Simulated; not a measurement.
Breaking a bond: HF, singlet.

- RHF/cc-pVDZ
- RMP2 = MP2 on RHF/cc-pVDZ, frozen core
- UHF/cc-pVDZ
- UMP2 = MP2 on UHF/cc-pVDZ, frozen core run with an electronic-structure code
- UCCSD = CCSD on UHF/cc-pVDZ, frozen core
- UCCSD(T) = CCSD(T) on UHF/cc-pVDZ, frozen core run with an electronic-structure code
- CASSCF(8,5)/cc-pVDZ
- MRCISD+Q = unnamed code with FIC MRCISD+Q on CASSCF(8,5)/cc-pVDZ, frozen core
- NEVPT2 = SC NEVPT2 on CASSCF(8,5)/cc-pVDZ, frozen core
- NEVPT4(SD) = FIC NEVPT4(SD) on CASSCF(8,5)/cc-pVDZ, frozen core
- RKS-PBE = restricted PBE/cc-pVDZ
- UKS-PBE = unrestricted PBE/cc-pVDZ
- RKS-PBE0 = restricted PBE0/cc-pVDZ
- UKS-PBE0 = unnamed code with unrestricted PBE0/cc-pVDZ
- FCI = unnamed code with full CI/cc-pVDZ, frozen core

All curves are set to zero at 0.92 Å and compared with full CI in the same basis at 0.92, 0.95, 1.00, 1.04, 1.11, 1.18, 1.28, 1.40, 1.54, 1.75, 1.92, 2.19, 2.58, 2.99 Å.

**Question.** Which method stays most parallel to full CI over these points, and which least?

**Answer.** NEVPT4(SD) has the smallest spread and RHF the largest. In order (kJ/mol): NEVPT4(SD) 3.60, MRCISD+Q 4.81, UCCSD(T) 14.49, UKS-PBE0 19.34, NEVPT2 19.37, UCCSD 26.04, UKS-PBE 41.59, CASSCF(8,5) 75.18, UMP2 108.05, RMP2 116.00, RKS-PBE 166.84, UHF 193.04, RKS-PBE0 243.81, RHF 463.97.

Errors against full CI at some of the points (kJ/mol):

| method | 1.18 Å | 1.40 Å | 1.92 Å | 2.19 Å | 2.99 Å |
|---|---|---|---|---|---|
| NEVPT4(SD) | 0.7 | 1.8 | 1.3 | -0.1 | -1.3 |
| MRCISD+Q | 1.1 | 2.2 | 1.1 | -0.7 | -2.1 |
| UCCSD(T) | 0.6 | 3.2 | 14.5 | 14.4 | 0.6 |
| UKS-PBE0 | -1.8 | 4.3 | 11.4 | 5.4 | 7.8 |
| NEVPT2 | 1.1 | 6.4 | 17.4 | 18.6 | 18.8 |
| UCCSD | 2.6 | 7.8 | 23.9 | 14.7 | -2.1 |
| UKS-PBE | -19.9 | -28.1 | -9.5 | -5.3 | 13.5 |
| CASSCF(8,5) | -7.9 | -21.8 | -57.9 | -68.0 | -75.2 |
| UMP2 | 3.4 | 83.8 | 62.9 | 34.7 | 12.8 |
| RMP2 | 3.4 | 12.3 | 62.4 | 93.5 | 97.3 |
| RKS-PBE | -19.9 | -28.1 | 5.1 | 43.4 | 138.8 |
| UHF | 31.6 | 45.7 | -83.5 | -120.6 | -147.4 |
| RKS-PBE0 | -1.8 | 4.3 | 66.8 | 118.0 | 241.9 |
| RHF | 31.6 | 64.6 | 186.1 | 266.2 | 464.0 |

The restricted form behind RHF, RMP2, RKS-PBE, RKS-PBE0 keeps the bonding electrons paired and can't separate into open-shell fragments. The T1 diagnostic of CCSD on the restricted reference of RMP2 exceeds 0.045 at 1.92 to 2.99 Å. The unrestricted determinant behind UHF, UMP2, UCCSD, UCCSD(T) is spin-contaminated at 1.40 to 2.99 Å (<S²> up to 1.0, against 0.00 for a pure singlet). The unrestricted determinant behind UKS-PBE is spin-contaminated at 1.75 to 2.99 Å (<S²> up to 0.9, against 0.00 for a pure singlet). The unrestricted determinant behind UKS-PBE0 is spin-contaminated at 1.75 to 2.99 Å (<S²> up to 1.0, against 0.00 for a pure singlet).
